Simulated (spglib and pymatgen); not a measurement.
## Tb₅CuPb₃ in P6₃/mcm

Space group P6₃/mcm (No. 193); a = 9.1747 Å, b = 9.1747 Å, c = 6.7097 Å, α = 90.00°, β = 90.00°, γ = 120.00°

```tsv
atom	site	symmetry	x	y	z
Tb	6g	m2m	0.2520	0.2520	0.7500
Tb	4d	3.2	0.3333	0.6667	0.0000
Cu	2b	-3.m	0.0000	0.0000	0.0000
Pb	6g	m2m	0.3891	0.3891	0.2500
```

All Pb atoms are moved by 0.15 Å along [111], the rest is kept.

Task: Give the symmetry of the changed crystal and its independent sites.

Result: Monoclinic, point group m (order 2, from 24), Pearson symbol mS36. Sites in one of the equivalent settings:

Space group Cm (No. 8); a = 9.175 Å, b = 15.891 Å, c = 6.710 Å, α = 90.00°, β = 90.00°, γ = 90.00°

| atom | site | symmetry | x | y | z |
|---|---|---|---|---|---|
| Tb | 4b | 1 | 0.3740 | 0.3740 | 0.7500 |
| Tb | 4b | 1 | 0.1260 | 0.1260 | 0.2500 |
| Tb | 2a | m | 0.2520 | 0.0000 | 0.7500 |
| Tb | 2a | m | 0.2480 | 0.5000 | 0.2500 |
| Tb | 4b | 1 | 0.5000 | 0.1667 | 0.5000 |
| Tb | 4b | 1 | 0.0000 | 0.3333 | 0.0000 |
| Cu | 2a | m | 0.5000 | 0.5000 | 0.5000 |
| Cu | 2a | m | 0.0000 | 0.0000 | 0.0000 |
| Pb | 4b | 1 | 0.2077 | 0.1945 | 0.7632 |
| Pb | 4b | 1 | 0.3187 | 0.3055 | 0.2632 |
| Pb | 2a | m | 0.1241 | 0.5000 | 0.7632 |
| Pb | 2a | m | 0.4023 | 0.0000 | 0.2632 |

Coordinates from mp-1208445 of the Materials Project (computed, not measured). (spglib and pymatgen; tolerance 0.01 Å.)
